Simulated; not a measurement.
# Lattice dynamics of Li2Sb2C (built on the sites of a database entry of Li2CN2), part 2 of 2

How does Li2Sb2C (built on the sites of a database entry of Li2CN2) vibrate, and is this structure a minimum?

DFT PBEsol, scalar-relativistic, plane waves, PAW.

So far. Step 5 (Relaxing to small forces for the phonons): The largest force component left is 0.36 meV/Å and the pressure is -0.001 GPa, within the tolerances set. The cell now holds 32.80 Å³/atom. Step 6 (Zone-centre response): Before it was imposed, the acoustic sum rule was missed by 6.8e-5 eV/Å². Small misses are needed for a sound result but don't prove that mesh and cutoff are converged. The relaxed cell has a = 5.595, c = 10.477 Å (conventional setting).

The structure was built from a prototype and need not be the compound's stable phase.

## 7. Response at finite wavevector (continued)

The phonon density of states has structure finer than the step of the table below, so its rows give means over 25 cm⁻¹, whole bins alone (the curve runs from -45 to 995 cm⁻¹). Peaks (cm⁻¹: height): -15.0: 0.0474, 45.0: 0.0632, 95.0: 0.0795, 195.0: 0.102, 225.0: 0.0807, 285.0: 0.105, 935.0: 0.0164.

Tetrahedra on a 14×14×16 mesh, mean over bins of 10 cm-1. Interpolated from a 2×2×2 q mesh. Phonon density of states against wavenumber; means over each step:

| wavenumber (cm⁻¹) | phonon density of states (1/cm⁻¹/cell) |
| --- | --- |
| -25 | 0.0351 |
| 0 | 0.0355 |
| 25 | 0.0486 |
| 50 | 0.0544 |
| 75 | 0.0326 |
| 100 | 0.0565 |
| 125 | 0.0136 |
| 150 | 5.3e-4 |
| 175 | 0.00997 |
| 200 | 0.0655 |
| 225 | 0.0442 |
| 250 | 0.0165 |
| 275 | 0.0862 |
| 300 | 0.0563 |
| 325 | 0.00142 |
| 350 | 0 |
| 375 | 0 |
| 400 | 0 |
| 425 | 0 |
| 450 | 0 |
| 475 | 0 |
| 500 | 0 |
| 525 | 0 |
| 550 | 0 |
| 575 | 0 |
| 600 | 0 |
| 625 | 0 |
| 650 | 0 |
| 675 | 0 |
| 700 | 0 |
| 725 | 0 |
| 750 | 0 |
| 775 | 0 |
| 800 | 0 |
| 825 | 0 |
| 850 | 5.1e-5 |
| 875 | 9.2e-4 |
| 900 | 0.00248 |
| 925 | 0.0104 |
| 950 | 0.0149 |
| 975 | 0.00971 |

The partial phonon density of states has structure finer than the step of the table below, so its rows give means over 25 cm⁻¹, whole bins alone (the curve runs from -51.9 to 1032 cm⁻¹). Peaks (cm⁻¹: height): C 200.4: 0.0645, 936.7: 0.0143; Li 98.1: 0.0473, 282.2: 0.0916; Sb -17.8: 0.0387, 43.6: 0.0478, 220.8: 0.0417.

Phonopy on the run's constants, 11x11x15 mesh, Gaussian sigma 7.7 cm-1. Interpolated from a 2×2×2 q mesh. The partial phonon density of states by wavenumber; means over each step; values in 1/cm⁻¹/cell:

```
wavenumber (cm⁻¹)        C       Li       Sb
              -25   6.7e-4  0.00507   0.0293
                0   6.1e-4  0.00310   0.0293
               25  0.00127  0.00488   0.0435
               50  0.00125  0.00636   0.0461
               75   6.1e-4   0.0104   0.0243
              100   4.7e-4   0.0401   0.0118
              125   1.4e-4   0.0138  0.00145
              150   2.5e-5   8.2e-4   2.7e-5
              175   0.0115   6.2e-4   7.0e-4
              200   0.0519  0.00287  0.00821
              225   0.0104  0.00112   0.0300
              250   3.9e-4   0.0184  0.00285
              275   8.8e-4   0.0785  0.00354
              300  0.00162   0.0505  0.00335
              325   9.1e-5  0.00247   1.6e-4
              350        0        0        0
              375        0        0        0
              400        0        0        0
              425        0        0        0
              450        0        0        0
              475        0        0        0
              500        0        0        0
              525        0        0        0
              550        0        0        0
              575        0        0        0
              600        0        0        0
              625        0        0        0
              650        0        0        0
              675        0        0        0
              700        0        0        0
              725        0        0        0
              750        0        0        0
              775        0        0        0
              800        0        0        0
              825        0        0        0
              850   9.0e-5        0   2.0e-6
              875   9.4e-4        0   4.3e-5
              900  0.00257   5.3e-6   1.2e-4
              925  0.00977   2.9e-5   4.7e-4
              950   0.0137   3.3e-5   6.6e-4
              975  0.00914   1.4e-5   4.4e-4
             1000  0.00185   7.4e-7   9.0e-5
```

Symmetry leaves 4 wavevectors to solve. The lowest mode among them, the acoustic zeros apart, lies at q = (0, 0, -0.5) and is imaginary, 40.5i cm⁻¹, so the energy falls along it.

## 8. Another isotope, element C, natural mass 12.011 amu

An isotope changes the mass and not the force constants, so no new electronic calculation is needed; the shifts show which modes move this element.

The same force constants with the mass of C changed from 12.011 to 13.003 u (phonopy, no LO-TO term). Both lists are sorted by frequency; levels can cross, so a row need not hold one and the same mode. Modes under 3 cm⁻¹ are left out. Isotope shifts, by row, the first 40 of 57 rows:

```csv
q,rank,natural mass (cm⁻¹),changed mass (cm⁻¹)
0 0 0,1,-10.55,-10.55
0 0 0,2,-10.55,-10.55
0 0 0,6,84.47,84.47
0 0 0,7,109.3,109.3
0 0 0,8,185,178.3
0 0 0,9,185,178.3
0 0 0,10,225,225
0 0 0,11,289.7,289.7
0 0 0,12,289.7,289.7
0 0 0,13,290.3,290
0 0 0,14,290.3,290
0 0 0,15,860.5,828.5
0 0 -0.5,1,-40.45,-40.45
0 0 -0.5,2,-3.04,-3.04
0 0 -0.5,3,49.73,49.61
0 0 -0.5,4,76.45,76.39
0 0 -0.5,5,77.22,77.22
0 0 -0.5,6,98.5,98.5
0 0 -0.5,7,102.3,102.1
0 0 -0.5,8,192,185.4
0 0 -0.5,9,220.1,214
0 0 -0.5,10,222.4,220.1
0 0 -0.5,11,251.7,251.7
0 0 -0.5,12,260.3,260.3
0 0 -0.5,13,265.3,265.3
0 0 -0.5,14,307.9,307.9
0 0 -0.5,15,925.4,891.2
0 -0.5 0,1,-21.36,-21.34
0 -0.5 0,2,-7.34,-7.34
0 -0.5 0,3,12.24,12.22
0 -0.5 0,4,54.96,54.96
0 -0.5 0,5,62.06,61.96
0 -0.5 0,6,95.73,95.64
0 -0.5 0,7,109,109
0 -0.5 0,8,193.6,186.6
0 -0.5 0,9,202.8,195.5
0 -0.5 0,10,222,222
0 -0.5 0,11,259.2,259.1
0 -0.5 0,12,279.6,279.6
0 -0.5 0,13,289.7,289.7
```

A mode of this element alone would shift by -3.89 %. The highest zone-centre frequency without the field goes from 860.5 to 828.5 cm⁻¹ (-3.7 %).

## 9. Another isotope, element Li, natural mass 6.94 amu

The same for Li, from 6.94 to 6.02 u.

A mode of this element alone would shift by +7.41 %. The highest zone-centre frequency without the field goes from 860.5 to 860.6 cm⁻¹ (+0.0 %).

## 10. Another isotope, element Sb, natural mass 121.76 amu

The same for Sb, from 121.76 to 122.90 u.

A mode of this element alone would shift by -0.47 %. The highest zone-centre frequency without the field goes from 860.5 to 860.3 cm⁻¹ (-0.0 %).

## 11. Outcome

```json
{"space group after relaxation (within 0.01 Å)": "I4/mmm", "volume per atom": "32.8 Å³", "electronic character": "no gap on this mesh", "highest optical mode at the zone centre (no LO-TO term)": "860 cm⁻¹", "lowest optical zone-centre mode": "-10.6 cm⁻¹", "lowest mode on the q mesh (acoustic modes at Γ apart)": "-40.5 cm⁻¹", "highest frequency on the path or at a solved wavevector": "993 cm⁻¹", "imaginary modes on the 2×2×2 q mesh": "yes"}
```

**Reading.** Modes are clearly imaginary (beyond 10i cm⁻¹) at 4 of the 4 irreducible wavevectors, most at q = (0, 0, -0.5) (40.5i cm⁻¹), so this structure is not a minimum of the energy. The optical modes at Γ span -11 to 860 cm⁻¹ (negative means imaginary). The highest mode in this list at Γ, 860.5 cm⁻¹, is mostly motion of C (96 % of the kinetic energy). With no gap, or one that is small against the smearing, the frequencies hang on the k mesh and the smearing, most of all near Kohn anomalies. Spin-orbit coupling is left out, which can matter for the heavy elements here. A phonon run warned that its eigensolver left some bands unconverged in a pass. The starting cell was built on a prototype and not taken from a measurement, so the phase need not exist. These are harmonic frequencies at zero temperature: anharmonic shifts, linewidths and thermal expansion are left out.

Wall times in the study that this comes from, which may hold more runs than are used here (PBEsol, Li2Sb2C, cutoff 420 eV), all on 8 threads of Arm Neoverse V2, shared host:

| run | atoms | k-mesh | q-mesh | runs | wall time |
| --- | --- | --- | --- | --- | --- |
| SCF | 5 | 6×6×6 | – | 1 | 1.2 s |
| cell relaxation | 5 | 6×6×6 | – | 1 | 12 s |
| cell relaxation | 5 | 8×8×8 | – | 1 | 12 s |
| cell relaxation | 5 | 10×10×10 | – | 1 | 5.8 s |
| cell relaxation | 5 | 12×12×12 | – | 2 | 12 to 15 s each |
| DFPT phonons | 5 | 12×12×12 | – | 2 | 66 s to 1.7 min each |
| DFPT phonons | 5 | 12×12×12 | 2×2×2 | 1 | 9.2 min |
| SCF | 10 | 6×6×6 | – | 8 | 5.7 to 5.9 s each |
| cell relaxation | 10 | 6×6×6 | – | 1 | 2.1 min |
| SCF | 10 | 8×8×8 | – | 8 | 15 to 17 s each |
| cell relaxation | 10 | 8×8×8 | – | 1 | 3.1 min |

[Logs are printed without paths, hosts, clocks, repeated set-up lines and the standing remarks that a program may print on its own settings, such as how far it seeks lower states.]

[Hosts, paths, dates, database ids (printed as entryN), source tags and the programs' standing remarks are cut or masked in the printed files.]
